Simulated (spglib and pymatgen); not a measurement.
```cif
data_Eu12Ir4O28
_chemical_formula_sum 'Eu12 Ir4 O28'
_space_group_name_H-M_alt 'Cmcm'
_space_group_IT_number 63
_space_group_name_Hall '-C 2c 2'
_cell_length_a 10.84181
_cell_length_b 7.34704
_cell_length_c 7.47652
_cell_angle_alpha 90.000
_cell_angle_beta 90.000
_cell_angle_gamma 90.000
loop_
_atom_site_label
_atom_site_type_symbol
_atom_site_symmetry_multiplicity
_atom_site_Wyckoff_symbol
_atom_site_fract_x
_atom_site_fract_y
_atom_site_fract_z
_atom_site_occupancy
Eu1 Eu 4 a 0.00000 0.00000 0.00000 1
Eu2 Eu 8 g 0.22627 0.30167 0.25000 1
Ir1 Ir 4 b 0.00000 0.50000 0.00000 1
O1 O 4 c 0.00000 0.40660 0.25000 1
O2 O 8 g 0.13227 0.02838 0.25000 1
O3 O 16 h 0.37431 0.18376 0.04244 1
```

**Question.** Decompose the zone-centre vibrations into irreducible representations and say which are IR or Raman active.

**Answer.** Point group mmm, 22 atoms in the primitive cell, 66 modes. Γ = 8Ag + 8B1g + 5B2g + 6B3g + 7Au + 10B1u + 12B2u + 10B3u. Acoustic: B1u + B2u + B3u. IR active: 9B1u + 11B2u + 9B3u. Raman active: 8Ag + 8B1g + 5B2g + 6B3g. Silent: 7Au. (Labels as in phonopy's character tables, standard setting.)

Structure: Materials Project mp-17981, relaxed with DFT. By spglib and pymatgen, symprec 0.01 Å.
